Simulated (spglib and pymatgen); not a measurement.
# ErFeO3 in Pnma

Space group Pnma (No. 62); a = 5.5855 Å, b = 7.5929 Å, c = 5.2348 Å, α = β = γ = 90.00°

```csv
atom,site,symmetry,x,y,z
Er,4c,.m.,0.0727,0.2500,0.9796
Fe,4b,-1,0.0000,0.0000,0.5000
O,8d,1,0.1918,0.5619,0.1883
O,4c,.m.,0.4541,0.2500,0.1220
```

**Question.** Expand the sites to the full conventional cell.

**Answer.** 20 atoms, in fractional coordinates:

```
atom       x       y       z
----  ------  ------  ------
Er    0.0727  0.2500  0.9796
Er    0.4273  0.7500  0.4796
Er    0.5727  0.2500  0.5204
Er    0.9273  0.7500  0.0204
Fe    0.0000  0.0000  0.5000
Fe    0.0000  0.5000  0.5000
Fe    0.5000  0.0000  0.0000
Fe    0.5000  0.5000  0.0000
O     0.1918  0.5619  0.1883
O     0.1918  0.9381  0.1883
O     0.3082  0.0619  0.6883
O     0.3082  0.4381  0.6883
O     0.6918  0.5619  0.3117
O     0.6918  0.9381  0.3117
O     0.8082  0.0619  0.8117
O     0.8082  0.4381  0.8117
O     0.0459  0.7500  0.6220
O     0.4541  0.2500  0.1220
O     0.5459  0.7500  0.8780
O     0.9541  0.2500  0.3780
```

The structure is the DFT-relaxed one (GGA, GGA+U or r2SCAN) of Materials Project entry mp-19935. By spglib and pymatgen, symprec 0.01 Å.
